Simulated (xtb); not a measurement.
xtb input (GFN1-xTB):

```bash
xtb mol.xyz --gfn 1 --sp --chrg 1 --uhf 0
```
mol.xyz:
```
3

Al     0.00000000     0.00000000     0.00000000
Cl     0.00000000     0.00000000     2.00327036
Cl    -0.00000000    -0.00000000    -2.00327036
```

Output:

```
           -------------------------------------------------
          |                Calculation Setup                |
           -------------------------------------------------

           -------------------------------------------------
          |                 G F N 1 - x T B                 |
           -------------------------------------------------

        Reference                      10.1021/acs.jctc.7b00118
      * Hamiltonian:
        H0-scaling (s, p, d)           1.850000    2.250000    2.000000
        zeta-weighting                 0.000000
      * Dispersion:
        s8                             2.400000
        a1                             0.630000
        a2                             5.000000
        s9                             0.000000
      * Repulsion:
        kExp                           1.500000
        rExp                           1.000000
      * Coulomb:
        alpha                          2.000000
        third order                    atomic
        anisotropic                    false
      * Halogen bond correction:
        rad-scale                      1.300000
        damping                        0.440000

          ...................................................
          :                      SETUP                      :
          :.................................................:
          :  # basis functions                  30          :
          :  # atomic orbitals                  27          :
          :  # shells                            9          :
          :  # electrons                        16          :
          :  # halogen bonds                     0          :
          :  max. iterations                   250          :
          :  Hamiltonian                  GFN1-xTB          :
          :  restarted?                      false          :
          :  GBSA solvation                  false          :
          :  PC potential                    false          :
          :  electronic temp.          300.0000000     K    :
          :  accuracy                    1.0000000          :
          :  -> integral cutoff          0.2500000E+02      :
          :  -> integral neglect         0.1000000E-07      :
          :  -> SCF convergence          0.1000000E-05 Eh   :
          :  -> wf. convergence          0.2000000E-04 e    :
          :  Broyden damping             0.4000000          :
          :  net charge                          1          :
          :  unpaired electrons                  0          :
          ...................................................

 iter      E             dE          RMSdq      gap      omega  full diag
   1     -9.4390314 -0.943903E+01  0.447E+00    4.14       0.0  T
   2     -9.4623691 -0.233377E-01  0.319E+00    4.58       1.0  T
   3     -9.4681728 -0.580365E-02  0.171E+00    4.41       1.0  T
   4     -9.4681370  0.358099E-04  0.120E-01    4.40       1.0  T
   5     -9.4681834 -0.464809E-04  0.623E-03    4.41       9.3  T
   6     -9.4681834  0.641973E-08  0.218E-03    4.41      26.5  T
   7     -9.4681834 -0.102308E-07  0.487E-05    4.41    1185.5  T
   8     -9.4681834 -0.601830E-11  0.181E-05    4.41    3196.2  T

   *** convergence criteria satisfied after 8 iterations ***

         #    Occupation            Energy/Eh            Energy/eV
      -------------------------------------------------------------
         1        2.0000           -1.1746218             -31.9631
         2        2.0000           -1.1561790             -31.4612
         3        2.0000           -0.7643637             -20.7994
         4        2.0000           -0.7009551             -19.0740
         5        2.0000           -0.6988254             -19.0160
         6        2.0000           -0.6988254             -19.0160
         7        2.0000           -0.6949306             -18.9100
         8        2.0000           -0.6949306             -18.9100 (HOMO)
         9                         -0.5326879             -14.4952 (LUMO)
        10                         -0.3390173              -9.2251
        11                         -0.3390173              -9.2251
        12                         -0.3227590              -8.7827
        13                         -0.3227590              -8.7827
       ...                                ...                  ...
        27                          0.6679322              18.1754
      -------------------------------------------------------------
                  HL-Gap            0.1622427 Eh            4.4148 eV
             Fermi-level           -0.6138093 Eh          -16.7026 eV

 SCC (total)                   0 d,  0 h,  0 min,  0.009 sec
 SCC setup                      ...        0 min,  0.000 sec (  1.775%)
 Dispersion                     ...        0 min,  0.000 sec (  1.359%)
 classical contributions        ...        0 min,  0.000 sec (  0.442%)
 integral evaluation            ...        0 min,  0.003 sec ( 28.565%)
 iterations                     ...        0 min,  0.003 sec ( 30.094%)
 molecular gradient             ...        0 min,  0.003 sec ( 32.700%)
 printout                       ...        0 min,  0.000 sec (  4.296%)

         :::::::::::::::::::::::::::::::::::::::::::::::::::::
         ::                     SUMMARY                     ::
         :::::::::::::::::::::::::::::::::::::::::::::::::::::
         :: total energy              -9.436727608114 Eh    ::
         :: gradient norm              0.002756343007 Eh/a0 ::
         :: HOMO-LUMO gap              4.414849411038 eV    ::
         ::.................................................::
         :: SCC energy                -9.468183449567 Eh    ::
         :: -> electrostatic           0.118666537886 Eh    ::
         :: repulsion energy           0.032447037916 Eh    ::
         :: dispersion energy         -0.000991196464 Eh    ::
         :: halogen bond corr.         0.000000000000 Eh    ::
         :: add. restraining           0.000000000000 Eh    ::
         :: total charge               1.000000000000 e     ::
         :::::::::::::::::::::::::::::::::::::::::::::::::::::

           -------------------------------------------------
          |                Property Printout                |
           -------------------------------------------------

    * Orbital Energies and Occupations

         #    Occupation            Energy/Eh            Energy/eV
      -------------------------------------------------------------
         1        2.0000           -1.1746218             -31.9631
         2        2.0000           -1.1561790             -31.4612
         3        2.0000           -0.7643637             -20.7994
         4        2.0000           -0.7009551             -19.0740
         5        2.0000           -0.6988254             -19.0160
         6        2.0000           -0.6988254             -19.0160
         7        2.0000           -0.6949306             -18.9100
         8        2.0000           -0.6949306             -18.9100 (HOMO)
         9                         -0.5326879             -14.4952 (LUMO)
        10                         -0.3390173              -9.2251
        11                         -0.3390173              -9.2251
        12                         -0.3227590              -8.7827
        13                         -0.3227590              -8.7827
        14                         -0.2914755              -7.9315
        15                         -0.2910395              -7.9196
        16                         -0.2910395              -7.9196
        17                         -0.2901452              -7.8953
        18                         -0.2901452              -7.8953
        19                         -0.2784607              -7.5773
Note: The following floating-point exceptions are signalling: IEEE_DENORMAL
normal termination of xtb
       ...                                ...                  ...
        27                          0.6679322              18.1754
      -------------------------------------------------------------
                  HL-Gap            0.1622427 Eh            4.4148 eV
             Fermi-level           -0.6138093 Eh          -16.7026 eV

  Mulliken/CM5 charges         n(s)   n(p)   n(d)
     1Al    0.58543  0.48413   1.088  0.790  0.536
     2Cl    0.20728  0.25794   1.866  4.933 -0.006
     3Cl    0.20728  0.25794   1.866  4.933 -0.006

Wiberg/Mayer (AO) data.
largest (>0.10) Wiberg bond orders for each atom

 ---------------------------------------------------------------------------
     #   Z sym  total        # sym  WBO       # sym  WBO       # sym  WBO
 ---------------------------------------------------------------------------
     1  13 Al   3.268 --     3 Cl   1.634     2 Cl   1.634
     2  17 Cl   1.846 --     1 Al   1.634     3 Cl   0.212
     3  17 Cl   1.846 --     1 Al   1.634     2 Cl   0.212
 ---------------------------------------------------------------------------

Topologies differ in total number of bonds
Writing topology from bond orders to xtbtopo.mol

 dipole moment from electron density (au)
     X       Y       Z
  -0.0000   0.0000  -0.0000  total (Debye):    0.000

           -------------------------------------------------
          | TOTAL ENERGY               -9.436727608114 Eh   |
          | GRADIENT NORM               0.002756343007 Eh/α |
          | HOMO-LUMO GAP               4.414849411038 eV   |
           -------------------------------------------------

------------------------------------------------------------------------
------------------------------------------------------------------------
 total:
 SCF:
```

It need not be the lowest isomer of its formula.
